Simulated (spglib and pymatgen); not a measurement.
Space group I4/mcm (No. 140); a = 5.072 Å, b = 5.072 Å, c = 4.103 Å, α = 90.00°, β = 90.00°, γ = 90.00°

| atom | site | symmetry | x | y | z |
|---|---|---|---|---|---|
| Mn | 8h | m.2m | 0.1635 | 0.3365 | 0.0000 |
| B | 4a | 422 | 0.0000 | 0.0000 | 0.2500 |

Task: Decompose the zone-centre vibrations into irreducible representations and say which are IR or Raman active.

Result: Point group 4/mmm, 6 atoms in the primitive cell, 18 modes. Γ = A1g + 2A2g + B1g + B2g + 2Eg + 2A2u + B1u + 3Eu. Acoustic: A2u + Eu. IR active: A2u + 2Eu. Raman active: A1g + B1g + B2g + 2Eg. Silent: 2A2g + B1u. (Labels as in phonopy's character tables, standard setting.)

The structure is the DFT-relaxed one (GGA, GGA+U or r2SCAN) of Materials Project entry mp-20318. Worked out with spglib and pymatgen to 0.01 Å.
